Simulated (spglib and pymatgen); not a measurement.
Space group P4/nmm, origin choice 1 (No. 129); a = b = 4.3018 Å, c = 6.6932 Å, α = β = γ = 90.00°

```csv
atom,site,symmetry,x,y,z
Sm,2c,4mm,0.0000,0.5000,0.3092
Ge,2c,4mm,0.5000,0.0000,0.1972
Ru,2a,-4m2,0.0000,0.0000,0.0000
```

Task: Do the factor-group analysis of the Γ-point phonons.

Result: Point group 4/mmm, 6 atoms in the primitive cell, 18 modes. Γ = 2A1g + B1g + 3Eg + 3A2u + 3Eu. Acoustic: A2u + Eu. IR active: 2A2u + 2Eu. Raman active: 2A1g + B1g + 3Eg. Silent: none. (Labels as in phonopy's character tables, standard setting.)

Task: Can this crystal be polar, piezoelectric or chiral, and how many independent tensor components has it?

Result: 
```
Property                                                                               Result
------------------------  -------------------------------------------------------------------
Point group                                                                             4/mmm
Centre of inversion                                                                       yes
Chiral (Sohncke) group                                                                     no
Spontaneous polarisation                                                            forbidden
Dielectric tensor                                       2 independent; non-zero ε11, ε22, ε33
Piezoelectric tensor                                                                 all zero
Elastic tensor            6 independent; non-zero C11, C12, C13, C22, C23, C33, C44, C55, C66
```

(Cartesian frame: a along x, b in the xy plane; Voigt indices.)

The structure is the DFT-relaxed one (GGA, GGA+U or r2SCAN) of Materials Project entry mp-1019109. (spglib and pymatgen; tolerance 0.01 Å.)
